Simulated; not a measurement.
**Step by step: energy of one form of GeS over another**

This concerns the energy of one form of GeS over another. The value is E(A) − E(B), in meV per atom.

A: GeS (zinc blende, F-43m), 2 atoms in the cell; this is a cell whose start was taken from, or built on, an entry of a structure database, and that this text hasn't matched to a measured one; metallic (partly filled levels) with PBE.
```
GeS
1.0
    0.00000     3.02447     3.02447
    3.02447     0.00000     3.02447
    3.02447     3.02447     0.00000
Ge S
1 1
Direct
  0.00000   0.00000   0.00000
  0.25000   0.25000   0.25000
```

B: GeS (Pnma), 8 atoms in the cell.
```
CELL_PARAMETERS angstrom
      0.00000     3.68024     0.00000
      0.00000     0.00000     4.35881
     10.65332     0.00000     0.00000
ATOMIC_POSITIONS crystal
  Ge 0.25000 0.36424 0.87564
  Ge 0.75000 0.63576 0.12436
  Ge 0.75000 0.86424 0.62436
  Ge 0.25000 0.13576 0.37564
  S  0.25000 0.49460 0.65059
  S  0.75000 0.50540 0.34941
  S  0.75000 0.99460 0.84941
  S  0.25000 0.00540 0.15059
```

Method: PAW, neutral cells at 0 K with nuclei at rest, on structures from PBE+D3(BJ). The program runs with its PAW set soft_1. Other levels take these structures. The lattices are those relaxed with PBE+D3(BJ), so at other levels the solids can be strained, which adds to the spread. A dispersion term (D3(BJ), or D4 for r2SCAN) was computed beside these levels and is taken off wherever the name lacks it. Space groups of crystals are read within 0.01 Å. No phonons were computed, so the higher form may be unstable once its symmetry is let go.

Total energies of the cells in eV, at zero smearing width. They compare only within one column; the weights balance every element.

| cell | atoms | weight | PBE | PBEsol |
|---|---|---|---|---|
| A: GeS (zinc blende) | 2 | +4 | -5196.97661 | -5138.22305 |
| B: GeS (Pnma) | 8 | −1 | -20790.34207 | -20555.92653 |

PBE: 4 × (-5196.97661) − (-20790.34207) = 2.436 eV; dividing by 8 atoms gives 304 meV/atom.

PBEsol: 4 × (-5138.22305) − (-20555.92653) = 3.034 eV; dividing by 8 atoms gives 379 meV/atom.

What follows from the PBE value: Against the thermal energy at 300 K, k_BT = 25.9 meV, the difference of 304.5 meV per atom is 12 k_BT. To turn the order at 1000 K, where k_BT = 86.2 meV, the higher one would need 3.5 k_B per atom more entropy.
